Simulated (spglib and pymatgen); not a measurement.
Space group Fd-3m, origin choice 1 (No. 227); a = 10.672 Å, b = 10.672 Å, c = 10.672 Å, α = 90.00°, β = 90.00°, γ = 90.00°

```tsv
atom	site	symmetry	x	y	z
Y	16c	.-3m	0.1250	0.1250	0.1250
Pb	16d	.-3m	0.6250	0.6250	0.6250
O	48f	2.mm	0.0000	0.0000	0.2770
O	8a	-43m	0.0000	0.0000	0.0000
```

Problem. Compute the powder pattern for neutron radiation (λ = 1.5401 Å).

Solution. Simulated powder pattern, neutron, λ = 1.5401 Å (kinematic, ideal powder, no thermal factors, coherent scattering alone; the 30 strongest lines at most, above 1 %, up to 2θ = 90°):

```
2θ (°)  I/Imax (%)          hkl
------  ----------  -----------
23.55          1.5        (220)
27.69          5.5        (311)
28.95           40        (222)
36.66          5.5        (331)
41.40          2.7        (422)
44.04          5.5  (333)+(511)
48.18          100        (440)
56.48          1.8        (533)
57.19           37        (622)
62.03          4.9  (551)+(711)
67.32           13  (731)+(553)
70.51           25        (800)
72.40          7.2        (733)
75.51          4.2  (822)+(660)
77.35          2.5  (751)+(555)
77.96           24        (662)
82.20          3.8  (753)+(911)
89.98           65        (844)
```

The structure is the DFT-relaxed one (GGA, GGA+U or r2SCAN) of Materials Project entry mp-752849. (spglib and pymatgen; tolerance 0.01 Å.)
